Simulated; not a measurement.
Worked example: self-consistent single point of Ca3AsCl3 (Pm-3m, 7 atoms in the cell) in the unnamed code.

Level of theory: PBEsol, default PAW files made with PBE (plane waves; the unnamed code).

```
CELL_PARAMETERS angstrom
      5.67098     0.00000     0.00000
      0.00000     5.67098     0.00000
      0.00000     0.00000     5.67098
ATOMIC_POSITIONS crystal
  Ca 0.50000 0.00000 0.00000
  Ca 0.00000 0.50000 0.00000
  Ca 0.00000 0.00000 0.50000
  As 0.00000 0.00000 0.00000
  Cl 0.50000 0.00000 0.50000
  Cl 0.00000 0.50000 0.50000
  Cl 0.50000 0.50000 0.00000
```

Reference input (self-consistent single point, DFT, HSE06, plane waves, default PAW files made with PBE): basis.ecutwfc = 420 eV; kpoints.mp_grid.grid = 3 3 3; hamiltonian.xc = hse06; hamiltonian.pseudopotentials = {kind: paw} (the program's default PAW files); scf.occupations.method = fixed. This run's input differs from it in these lines:

Input for the unnamed code:
```diff
@@ -19,3 +19,3 @@
 hamiltonian:
-  xc: hse06
+  xc: pbesol
   pseudopotentials: { kind: paw }
```

The program printed (abridged):

```
SCF iter   1: F=—  HF=-13390.772311 eV  |F-HF|=—  |Δ(HF+E_count)|=         —  Δρ=3.63e-3  dr2=3.14e-2  ethr=1.77e-3  ⟨swp⟩=6.2  Hψ=574  notcnv=0  defer=16
all-band conjugate gradients solve this SCF's bands
preconditioner: auto → Resta (q_TF=auto, 2.303 Å⁻¹)
SCF iter   2: F=—  HF=-13390.765127 eV  |F-HF|=—  |Δ(HF+E_count)|=   7.18e-3  Δρ=1.60e-3  dr2=5.73e-3  ethr=4.76e-5  ⟨swp⟩=3.2  Hψ=257  notcnv=0  defer=18
   [... lines left out ...]
SCF iter   4: F=—  HF=-13390.764680 eV  |F-HF|=—  |Δ(HF+E_count)|=   1.91e-4  Δρ=7.90e-5  dr2=1.42e-5  ethr=4.26e-7  ⟨swp⟩=2.0  Hψ=271  notcnv=0  defer=18
SCF iter   5: F=—  HF=-13390.764568 eV  |F-HF|=—  |Δ(HF+E_count)|=   1.12e-4  Δρ=3.29e-5  dr2=2.81e-6  ethr=2.14e-8  ⟨swp⟩=2.0  Hψ=274  notcnv=0  defer=15
SCF iter   6: F=—  HF=-13390.764570 eV  |F-HF|=—  |Δ(HF+E_count)|=   1.80e-6  Δρ=1.18e-5  dr2=2.82e-7  ethr=4.26e-9  ⟨swp⟩=2.0  Hψ=271  notcnv=0  defer=15
SCF iter   7: F=-13390.764570 eV  HF=-13390.764570 eV  |F-HF|=2.62e-8  |Δ(HF+E_count)|=   3.40e-7  Δρ=3.29e-6  dr2=3.74e-8  ethr=1.52e-10  ⟨swp⟩=19.5  Hψ=1041  notcnv=0
SCF 1 converged in 7 iterations: F = -13390.764570 eV  dr2 = 3.74e-8
Free energy (F): -13390.764570 eV
Internal energy: -13390.764570 eV  (E = F + TS)
E sigma→0 (E₀):  -13390.764570 eV
Fermi energy:    5.873559 eV
--- Forces (eV/Å), atoms counted from 1 ---
  atom   1  Ca     0.00000000    -0.00000000     0.00000000
   [... zero for the other atoms too ...]
--- Stress (GPa, compression-positive) ---
        0.348593       0.000000       0.000000
        0.000000       0.348593       0.000000
        0.000000       0.000000       0.348593
  P = ⅓ Tr σ = 0.3486 GPa (3.486 kbar)
  The stress holds the Pulay correction. Without it, at fixed plane waves, as pw.x and ABINIT print it: P = 0.3449 GPa
```

The run converged in 7 iterations. Against the reference run the pressure goes from 2.22 to 0.35 GPa and the gap on the mesh goes from 2.665 to 1.641 eV.

The starting cell comes from a database of computed structures (which also holds hypothetical and non-ambient phases and stackings), without a prior relaxation at this level. Its lattice was rescaled by a random factor within 2.5 % of one. The unnamed code's pressure includes its estimate of the finite-basis (Pulay) stress.
